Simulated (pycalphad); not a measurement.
Source of the numbers: pycalphad with the COST 507 light-alloy database (1999); pressure 1 atm. No gas phase is included, though pure Mg would boil below 1650 K. The database dates from 1999; later assessments differ in places, in temperatures and in the compounds included. Kinetics are ignored, which matters at the lower temperatures.

Molar enthalpy of Mg-10.34Al-4.87Cu (at.%) in equilibrium (SER reference):

| T (K) | H (kJ/mol) | phases |
|---|---|---|
| 1650 | 48.58 | LIQUID |
| 1550 | 45.19 | LIQUID |
| 1450 | 41.80 | LIQUID |
| 1350 | 38.41 | LIQUID |
| 1250 | 35.02 | LIQUID |
| 1150 | 31.64 | LIQUID |
| 1050 | 28.26 | LIQUID |
| 950 | 24.88 | LIQUID |
| 900 | 23.20 | LIQUID |
| 850 | 21.57 | LIQUID |
| 750 | 10.07 | HCP_A3 + LAVES_C36 |
| 700 | 8.53 | HCP_A3 + LAVES_C36 |
| 650 | 6.76 | HCP_A3 + LAVES_C36 + QPHASE |
| 550 | 3.46 | HCP_A3 + QPHASE + LAVES_C36 |
| 450 | 0.55 | HCP_A3 + QPHASE + LAVES_C36 |
| 350 | -2.12 | HCP_A3 + QPHASE + LAVES_C36 |

Cooling from 850 K to 750 K, across the freezing range, releases 11.5 kJ/mol, or 434 J/g. The slope is 33 J/(mol K) in the liquid and 31 J/(mol K) just below the solidus, where it includes any heat of precipitation. Liquidus 834 K, solidus 751 K. Changes were sought between steps of 50 K, so a narrower field can be missed.

Database names, with the compositions (at.%) that they take in these runs: LAVES_C36: Al 36 Mg 33 Cu 30; QPHASE: Al 44 Mg 38 Cu 19. HCP_A3 is hcp.
